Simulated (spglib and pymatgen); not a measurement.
KTlO2: a form to analyse

```
KTlO2
1.0
    1.72676     0.99695     6.10224
   -1.72676     0.99695     6.10224
    0.00000    -1.99389     6.10224
K Tl O
1 1 2
Direct
  0.50000   0.50000   0.50000
  0.00000   0.00000   0.00000
  0.73208   0.73208   0.73208
  0.26792   0.26792   0.26792
```

Q: Compute the reciprocal basis b1, b2, b3 (a_i·b_j = 2π δ_ij).

A: rows in 1/Å:
```
 1.8194   1.0504   0.3432
-1.8194   1.0504   0.3432
 0.0000  -2.1008   0.3432
```

Zone volume 3.935 Å⁻³.

Q: How many irreducible k-points remain of a Γ-centred 11×11×11 mesh, with time reversal?

A: 146 of 1331.

Coordinates from mp-8175 of the Materials Project (computed, not measured). (spglib and pymatgen; tolerance 0.01 Å.)
